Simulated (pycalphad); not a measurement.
Computed with pycalphad from the COST 507 light-alloy database (1999), at 1 atm. These are 1990s assessments: newer ones move some temperatures and phases. Amounts are mole fractions of atoms.

Give the equilibrium state of W-35.85Al (at.%) at 2550 K.

bcc, fraction 0.512, with 5.9 Al at.%; liquid, fraction 0.488, with 67.3 Al at.%.

Give the equilibrium state of W-35.85Al (at.%) at 1850 K.


```
T = 1850.00 K, P = 101325 Pa, N = 1 mol of atoms
G = -111978 J/mol, H = 46130 J/mol, S = 85.46 J/(mol K)  (SER reference)
chemical potentials (J/mol): W -108954, Al -117389
phase             fraction       x(W)      x(Al)
BCC_A2              0.5501     0.8935     0.1065
AL2W                0.4499     0.3333     0.6667
```

Database names, with the compositions (at.%) that they take in these runs: AL2W: Al 67 W 33. BCC_A2 is bcc.
